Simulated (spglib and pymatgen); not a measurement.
## Pr3Tl5 structure problem

```
CELL_PARAMETERS angstrom
      5.18041    -4.20686     0.00000
      5.18041     4.20686     0.00000
      0.00000     0.00000    10.65717
ATOMIC_POSITIONS crystal
  Pr 0.37108 0.62892 0.25000
  Pr 0.62892 0.37108 0.75000
  Pr 0.79673 0.79673 0.50000
  Pr 0.20327 0.20327 0.50000
  Pr 0.20327 0.20327 0.00000
  Pr 0.79673 0.79673 0.00000
  Tl 0.99042 0.00958 0.25000
  Tl 0.00958 0.99042 0.75000
  Tl 0.69299 0.30701 0.04543
  Tl 0.30701 0.69299 0.95457
  Tl 0.30701 0.69299 0.54543
  Tl 0.69299 0.30701 0.45457
  Tl 0.49330 0.07530 0.25000
  Tl 0.50670 0.92470 0.75000
  Tl 0.07530 0.49330 0.75000
  Tl 0.92470 0.50670 0.25000
```

Problem. Compute the reciprocal basis b1, b2, b3 (a_i·b_j = 2π δ_ij).

Solution. rows in 1/Å:
```
 0.6064  -0.7468   0.0000
 0.6064   0.7468   0.0000
 0.0000   0.0000   0.5896
```

Zone volume 0.5340 Å⁻³.

Problem. How many irreducible k-points remain of a Γ-centred 5×5×3 mesh, with time reversal?

Solution. 18 of 75.

Structure: Materials Project mp-1189377, relaxed with DFT. Analysis: spglib and pymatgen, 0.01 Å.
